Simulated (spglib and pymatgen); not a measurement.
**Er4CdPd in F-43m**

```cif
data_Cd16Er64Pd16
_chemical_formula_sum 'Er64 Cd16 Pd16'
_space_group_name_H-M_alt 'F-43m'
_space_group_IT_number 216
_space_group_name_Hall 'F -4 2 3'
_cell_length_a 13.49465
_cell_length_b 13.49465
_cell_length_c 13.49465
_cell_angle_alpha 90.000
_cell_angle_beta 90.000
_cell_angle_gamma 90.000
loop_
_atom_site_label
_atom_site_type_symbol
_atom_site_symmetry_multiplicity
_atom_site_Wyckoff_symbol
_atom_site_fract_x
_atom_site_fract_y
_atom_site_fract_z
_atom_site_occupancy
Er1 Er 16 e 0.60437 0.60437 0.60437 1
Er2 Er 24 g 0.06056 0.25000 0.25000 1
Er3 Er 24 f 0.00000 0.00000 0.18470 1
Cd1 Cd 16 e 0.83209 0.83209 0.83209 1
Pd1 Pd 16 e 0.39480 0.39480 0.39480 1
```

Question: Decompose the zone-centre vibrations into irreducible representations and say which are IR or Raman active.

Answer: Point group -43m, 24 atoms in the primitive cell, 72 modes. Γ = 5A1 + 5E + 7T1 + 12T2. Acoustic: T2. IR active: 11T2. Raman active: 5A1 + 5E + 11T2. Silent: 7T1. (Labels as in phonopy's character tables, standard setting.)

Coordinates from mp-1212944 of the Materials Project (computed, not measured). Analysis: spglib and pymatgen, 0.01 Å.
